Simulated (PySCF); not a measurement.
Gas-phase reaction: 3 SnF4 + 2 H + SnH2 → 4 SnHF3

Energies from PySCF, thermal terms from the rigid-rotor harmonic-oscillator model, ideal gas at 1 bar. † marks an energy on the PBE0/def2-TZVP geometry and frequencies; other levels use their own. CCSD(T) freezes the core. Open shells (unrestricted): H (multiplicity 2); the rest are closed-shell singlets. Sn: scalar-relativistic def2 core potential, no spin-orbit coupling. SnH2, SnHF3: computed as isolated molecules; such fragments, hydroxides, amides, oligomers or adducts are transient or little studied in the gas. CCSD(T) isn't extrapolated to the basis-set limit; its ΔH°(298 K) is -587.8 kJ in def2-SVP and -613.9 kJ in def2-TZVPP. The harmonic model lacks anharmonicity and excited electronic states, which grow with temperature; levels with a mode under 35 cm⁻¹ are left out.

ΔH° and ΔS° at 298 K: BLYP/def2-TZVP† -597 kJ, -183 J/K; CCSD(T)/def2-SVP† -588 kJ, -183 J/K; PBE0/def2-QZVP† -608 kJ, -183 J/K; PBE0/def2-TZVP -606 kJ, -183 J/K; ωB97M-V/def2-TZVP† -622 kJ, -183 J/K; ωB97X-V/def2-TZVP† -628 kJ, -183 J/K.

### Question
With the heat capacities included, give log10 K (1 bar) at 800, 1200, 1600, 1800, 2000 K from BLYP/def2-TZVP†, CCSD(T)/def2-SVP†, PBE0/def2-QZVP†, PBE0/def2-TZVP, ωB97M-V/def2-TZVP†, ωB97X-V/def2-TZVP†.

### Answer
```tsv
T (K)	BLYP/def2-TZVP†	CCSD(T)/def2-SVP†	PBE0/def2-QZVP†	PBE0/def2-TZVP	ωB97M-V/def2-TZVP†	ωB97X-V/def2-TZVP†
800	29.1	28.5	29.8	29.7	30.8	31.1
1200	15.9	15.5	16.4	16.3	17.0	17.3
1600	9.3	9.0	9.7	9.6	10.2	10.3
1800	7.1	6.9	7.5	7.4	7.9	8.0
2000	5.4	5.2	5.7	5.6	6.1	6.2
```
